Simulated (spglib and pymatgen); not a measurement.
**AlNiAg2F7: a form to analyse**

```cif
data_Ag8Al4F28Ni4
_chemical_formula_sum 'Al4 Ni4 Ag8 F28'
_space_group_name_H-M_alt 'Imma'
_space_group_IT_number 74
_space_group_name_Hall '-I 2b 2'
_cell_length_a 7.28478
_cell_length_b 10.18933
_cell_length_c 7.68781
_cell_angle_alpha 90.000
_cell_angle_beta 90.000
_cell_angle_gamma 90.000
loop_
_atom_site_label
_atom_site_type_symbol
_atom_site_symmetry_multiplicity
_atom_site_Wyckoff_symbol
_atom_site_fract_x
_atom_site_fract_y
_atom_site_fract_z
_atom_site_occupancy
Al1 Al 4 b 0.00000 0.00000 0.50000 1
Ni1 Ni 4 c 0.25000 0.25000 0.25000 1
Ag1 Ag 4 a 0.00000 0.00000 0.00000 1
Ag2 Ag 4 d 0.25000 0.25000 0.75000 1
F1 F 8 h 0.00000 0.08417 0.71115 1
F2 F 16 j 0.32093 0.11214 0.07190 1
F3 F 4 e 0.00000 0.25000 0.13993 1
```

With the formal charges Al +3, Ni +2, Ag +1, F -1, give the electrostatic site potentials and the Ewald energy per formula unit.

Ewald energy -125.44 eV per AlNiAg2F7 (-12103 kJ/mol). Potentials: Al (4b) -32.14 V, Ni (4c) -22.07 V, Ag (4a) -10.70 V, Ag (4d) -10.23 V, F (8h) 12.42 V, F (16j) 13.37 V, F (4e) 11.08 V (zero of potential: the cell average). This is the point-charge term alone, without repulsion, polarisation or covalency.

Coordinates from mp-1214829 of the Materials Project (computed, not measured). By spglib and pymatgen, symprec 0.01 Å.
